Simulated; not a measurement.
# MgO: a form to analyse

```cif
data_Mg4O4
_chemical_formula_sum 'O4 Mg4'
_space_group_name_H-M_alt 'F-43m'
_space_group_IT_number 216
_space_group_name_Hall 'F -4 2 3'
_cell_length_a 4.57515
_cell_length_b 4.57515
_cell_length_c 4.57515
_cell_angle_alpha 90.000
_cell_angle_beta 90.000
_cell_angle_gamma 90.000
loop_
_atom_site_label
_atom_site_type_symbol
_atom_site_symmetry_multiplicity
_atom_site_Wyckoff_symbol
_atom_site_fract_x
_atom_site_fract_y
_atom_site_fract_z
_atom_site_occupancy
O1 O 4 d 0.75000 0.75000 0.75000 1
Mg1 Mg 4 a 0.00000 0.00000 0.00000 1
```

Question: Which lines does a powder of this crystal give with Co Kα radiation (λ = 1.79026 Å)?

Answer: Simulated powder pattern, Co Kα, λ = 1.79026 Å (kinematic, ideal powder, no thermal factors, no anomalous dispersion; the 30 strongest lines at most, above 1 %, up to 2θ = 90°):

```
2θ (°)  I/Imax (%)    hkl
------  ----------  -----
39.62          100  (111)
46.07          4.8  (200)
67.20           52  (220)
80.92           32  (311)
85.34          1.9  (222)
```

The structure was relaxed: PBEsol, not spin-polarised, no dispersion term. These elements were put into this structure type; it need not be a real phase. (spglib and pymatgen; tolerance 0.01 Å.)
